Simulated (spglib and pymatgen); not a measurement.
```
CELL_PARAMETERS angstrom
      3.64784     0.00000     0.00000
      0.00000     3.68160     0.00000
      0.00000     0.00000     7.23053
ATOMIC_POSITIONS crystal
  Fe 0.50000 0.50000 0.25386
  Fe 0.50000 0.50000 0.74614
  Fe 0.00000 0.50000 0.50000
  Ni 0.00000 0.50000 0.00000
  Ni 0.50000 0.00000 0.50000
  Ni 0.50000 0.00000 0.00000
  Pt 0.00000 0.00000 0.24958
  Pt 0.00000 0.00000 0.75042
```

**Question.** Find the space group, the conventional cell and the occupied Wyckoff positions.

**Answer.** Orthorhombic, point group mmm, Pearson symbol oP8; the primitive cell holds 8 atoms. Sites, in one of the equivalent choices of origin:

Space group Pmmm (No. 47); a = 3.6478 Å, b = 3.6816 Å, c = 7.2305 Å, α = 90.00°, β = 90.00°, γ = 90.00°

```csv
atom,site,symmetry,x,y,z
Fe,2t,mm2,0.5000,0.5000,0.2539
Fe,1g,mmm,0.0000,0.5000,0.5000
Ni,1e,mmm,0.0000,0.5000,0.0000
Ni,1d,mmm,0.5000,0.0000,0.5000
Ni,1b,mmm,0.5000,0.0000,0.0000
Pt,2q,mm2,0.0000,0.0000,0.2496
```

Coordinates from mp-1224927 of the Materials Project (computed, not measured). Worked out with spglib and pymatgen to 0.01 Å.
